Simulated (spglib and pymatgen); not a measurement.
**Sr4Bi3 in I-43d**

Space group I-43d (No. 220); a = b = c = 10.1866 Å, α = β = γ = 90.00°

```
atom  site  symmetry       x       y       z
----  ----  --------  ------  ------  ------
Sr     16c       .3.  0.0727  0.0727  0.0727
Bi     12a      -4..  0.0000  0.2500  0.3750
```

The cell is strained by -2 % along [110]; perpendicular directions and fractional coordinates are kept.

Task: Which space group has the crystal after this change?

Result: Orthorhombic, point group mm2 (order 4, from 24), Pearson symbol oF56. Geometry alone; nothing is said of energy. Sites in one of the equivalent settings:

Space group Fdd2 (No. 43); a = 14.1179 Å, b = 14.4060 Å, c = 10.1866 Å, α = β = γ = 90.00°

```
atom  site  symmetry       x       y       z
----  ----  --------  ------  ------  ------
Sr     16b         1  0.0523  0.1250  0.1773
Sr     16b         1  0.3750  0.0523  0.0727
Bi      8a       ..2  0.2500  0.2500  0.1250
Bi     16b         1  0.0625  0.1875  0.5000
```

Structure: Materials Project mp-30893, relaxed with DFT. Worked out with spglib and pymatgen to 0.01 Å.
